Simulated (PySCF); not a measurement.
Gas-phase reaction: SiH₃ + C₃H₄ (cyclic) + 2 SiH₄ → 3 CH₃SiH₂

Method: PySCF energies (xtb for GFN2) plus ideal-gas RRHO corrections (1 bar). † marks an energy on the PBE0/def2-TZVP geometry and frequencies; other levels use their own. MP2 and CCSD(T) freeze the core. 6-31G* has spherical d functions here. Open shells (unrestricted): SiH₃ (multiplicity 2), CH₃SiH₂ (multiplicity 2); the rest are closed-shell singlets. GFN2 has no spin-polarisation term. B3LYP is the form with VWN-RPA correlation. CH₃SiH₂: computed as isolated molecules; such fragments, hydroxides, amides, oligomers or adducts are transient or little studied in the gas. MP2 isn't extrapolated to the basis-set limit. CCSD(T) isn't extrapolated to the basis-set limit.

```
level               ΔH°(298 K), kJ
------------------  --------------
B3LYP/6-31G*                  -115
CCSD(T)/def2-SVP†              ___
GFN2-xTB                       120
HF/6-31G*                     -164
HF/def2-TZVP†                  ___
MP2/def2-SVP†                  ___
MP2/def2-TZVPP†               -121
PBE/def2-SVP                  -120
ωB97X-V/def2-TZVP†             ___
```

Q: Complete the blanks.

A: 
- CCSD(T)/def2-SVP†, ΔH°(298 K), kJ: -92
- HF/def2-TZVP†, ΔH°(298 K), kJ: -155
- MP2/def2-SVP†, ΔH°(298 K), kJ: -105
- ωB97X-V/def2-TZVP†, ΔH°(298 K), kJ: -108
